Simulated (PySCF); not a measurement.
Gas-phase reaction: 3 InCH3 + 5 CH4 → 3 InH3 + 2 C4H10 (isobutane)

Computed with PySCF (xtb for GFN2) and rigid-rotor harmonic-oscillator thermochemistry at 1 bar. † marks an energy on the PBE0/def2-TZVP geometry and frequencies; other levels use their own. All species are closed-shell singlets. B3LYP is the form with VWN-RPA correlation. In: scalar-relativistic def2 core potential, no spin-orbit coupling. InCH3, InH3: computed as isolated molecules; such fragments, hydroxides, amides, oligomers or adducts are transient or little studied in the gas.

```tsv
level	ΔH°(298 K), kJ
B3LYP/def2-TZVP†	307
GFN2-xTB	145
HF/def2-TZVP†	…
M06-2X/def2-TZVP†	243
PBE/def2-TZVP†	255
PBE0/def2-SVP†	…
PBE0/def2-TZVP	…
r2SCAN/def2-TZVP†	206
ωB97X-V/def2-TZVP†	…
```

Some entries are withheld; supply them.


- HF/def2-TZVP†, ΔH°(298 K), kJ: 230
- PBE0/def2-SVP†, ΔH°(298 K), kJ: 172
- PBE0/def2-TZVP, ΔH°(298 K), kJ: 211
- ωB97X-V/def2-TZVP†, ΔH°(298 K), kJ: 148
